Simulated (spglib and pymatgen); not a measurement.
Space group R-3m, hexagonal axes (No. 166); a = 3.6149 Å, b = 3.6149 Å, c = 17.7712 Å, α = 90.00°, β = 90.00°, γ = 120.00°

```csv
atom,site,symmetry,x,y,z
Sr,3a,-3m,0.0000,0.0000,0.0000
Eu,3b,-3m,0.0000,0.0000,0.5000
O,6c,3m,0.0000,0.0000,0.2483
```

All O atoms are moved by 0.15 Å along [001], the rest is kept.

Q: What space group results, and how do the sites split?

A: Trigonal, point group 3m (order 6, from 12), Pearson symbol hR4. Sites in one of the equivalent settings:

Space group R3m, hexagonal axes (No. 160); a = b = 3.615 Å, c = 17.771 Å, α = β = 90.00°, γ = 120.00°

| atom | site | symmetry | x | y | z |
|---|---|---|---|---|---|
| Sr | 3a | 3m | 0.0000 | 0.0000 | 0.0000 |
| Eu | 3a | 3m | 0.0000 | 0.0000 | 0.5000 |
| O | 3a | 3m | 0.0000 | 0.0000 | 0.7601 |
| O | 3a | 3m | 0.0000 | 0.0000 | 0.2567 |

Coordinates from mp-755714 of the Materials Project (computed, not measured). Analysis: spglib and pymatgen, 0.01 Å.
